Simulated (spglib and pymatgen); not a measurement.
# Tb₄ZrAl₁₅ in R-3m

```cif
data_Al45Tb12Zr3
_chemical_formula_sum 'Tb12 Zr3 Al45'
_space_group_name_H-M_alt 'R-3m :H'
_space_group_IT_number 166
_space_group_name_Hall '-R 3 2"'
_cell_length_a 6.06908
_cell_length_b 6.06908
_cell_length_c 36.04161
_cell_angle_alpha 90.000
_cell_angle_beta 90.000
_cell_angle_gamma 120.000
loop_
_atom_site_label
_atom_site_type_symbol
_atom_site_symmetry_multiplicity
_atom_site_Wyckoff_symbol
_atom_site_fract_x
_atom_site_fract_y
_atom_site_fract_z
_atom_site_occupancy
Tb1 Tb 6 c 0.00000 0.00000 0.13084 1
Tb2 Tb 6 c 0.00000 0.00000 0.39984 1
Zr1 Zr 3 a 0.00000 0.00000 0.00000 1
Al1 Al 9 e 0.00000 0.50000 0.00000 1
Al2 Al 18 h 0.50270 0.00540 0.13371 1
Al3 Al 18 h 0.36326 0.18163 0.06459 1
```

Task: How many optical modes are there at Γ, of which symmetry, and which show in IR and Raman spectra?

Result: Point group -3m, 20 atoms in the primitive cell, 60 modes. Γ = 6A1g + 2A2g + 8Eg + 3A1u + 9A2u + 12Eu. Acoustic: A2u + Eu. IR active: 8A2u + 11Eu. Raman active: 6A1g + 8Eg. Silent: 2A2g + 3A1u. (Labels as in phonopy's character tables, standard setting.)

Task: Which tensor components does the point group allow?

Result: Point group: -3m
Centre of inversion: yes
Chiral (Sohncke) group: no
Spontaneous polarisation: forbidden
Dielectric tensor: 2 independent; non-zero ε11, ε22, ε33
Piezoelectric tensor: all zero
Elastic tensor: 6 independent; non-zero C11, C12, C13, C14, C22, C23, C24, C33, C44, C55, C56, C66

(Cartesian frame: a along x, b in the xy plane; Voigt indices.)

Structure: Materials Project mp-1106409, relaxed with DFT. Worked out with spglib and pymatgen to 0.01 Å.
